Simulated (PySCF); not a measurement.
Gas-phase reaction: TeF6 + O2 ⇌ TeO2 + 6 F

Energies from PySCF, thermal terms from the rigid-rotor harmonic-oscillator model, ideal gas at 1 bar. † marks an energy on the PBE0/def2-TZVP geometry and frequencies; other levels use their own. MP2 freezes the core. Open shells (unrestricted): O2 (multiplicity 3), F (multiplicity 2, electronic degeneracy 6); the rest are closed-shell singlets. Spin-orbit splitting is ignored; it lowers the true energy and changes the entropy of F. Te: scalar-relativistic def2 core potential, no spin-orbit coupling. MP2 isn't extrapolated to the basis-set limit; its ΔH°(298 K) is 1693.1 kJ in def2-SVP and 1810.0 kJ in def2-TZVPP. The harmonic model lacks anharmonicity and excited electronic states, which grow with temperature; levels with a mode under 35 cm⁻¹ are left out.

ΔH° and ΔS° at 298 K: HF/def2-TZVP† 1134 kJ, 693 J/K; M06-2X/def2-TZVP† 1870 kJ, 693 J/K; MP2/def2-SVP† 1693 kJ, 693 J/K; PBE/def2-SVP 1897 kJ, 684 J/K; PBE0/def2-QZVP† 1808 kJ, 693 J/K; r2SCAN/def2-TZVP† 1848 kJ, 693 J/K.

Problem. With the heat capacities included, give log10 K (1 bar) at 800, 1200, 1400, 1600, 2500 K from HF/def2-TZVP†, M06-2X/def2-TZVP†, MP2/def2-SVP†, PBE/def2-SVP, PBE0/def2-QZVP†, r2SCAN/def2-TZVP†.

Solution. 
```
T (K)  HF/def2-TZVP†  M06-2X/def2-TZVP†  MP2/def2-SVP†  PBE/def2-SVP  PBE0/def2-QZVP†  r2SCAN/def2-TZVP†
-----  -------------  -----------------  -------------  ------------  ---------------  -----------------
800            -37.6              -85.7          -74.1         -87.9            -81.7              -84.2
1200           -12.9              -44.9          -37.3         -46.7            -42.3              -44.0
1400            -5.9              -33.3          -26.7         -34.9            -31.0              -32.5
1600            -0.6              -24.6          -18.9         -26.0            -22.6              -23.9
2500            12.6               -2.7            0.9          -3.9             -1.5               -2.3
```
